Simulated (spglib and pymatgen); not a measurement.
A powder of Cs2RbErCl6 is cubic.

Simulated powder pattern, Mo Kα, λ = 0.71073 Å (kinematic, ideal powder, no thermal factors, no anomalous dispersion; the 18 strongest lines at most, above 1 %, up to 2θ = 45°):

```csv
2θ (°),I/Imax (%)
6.12,13
10.00,100
12.26,10
14.17,57
17.37,50
20.08,42
22.48,29
24.66,15
26.67,34
30.33,16
32.01,19
33.62,9.0
35.16,14
36.64,19
39.47,11
42.14,8.8
43.42,7.9
44.67,10
```

### Question
What lattice and cell parameters give these lines?

### Answer
Centring F, a = b = c = 11.5283 Å, α = β = γ = 90.00°. Lines: 6.12° (111), 10.00° (220), 12.26° (222), 14.17° (400), 17.37° (422), 20.08° (440), 22.48° (620), 24.66° (444), 26.67° (642), 30.33° (822)+(660), 32.01° (840), 33.62° (664), 35.16° (844), 36.64° (862)+(10 2 0), 39.47° (10 4 2), 42.14° (10 6 0)+(866), 43.42° (884)+(12 0 0), 44.67° (10 6 4)+(12 2 2). The structure behind the pattern has space group Fm-3m (No. 225); the lines alone need not fix it.

Coordinates from mp-1112127 of the Materials Project (computed, not measured). (spglib and pymatgen; tolerance 0.01 Å.)
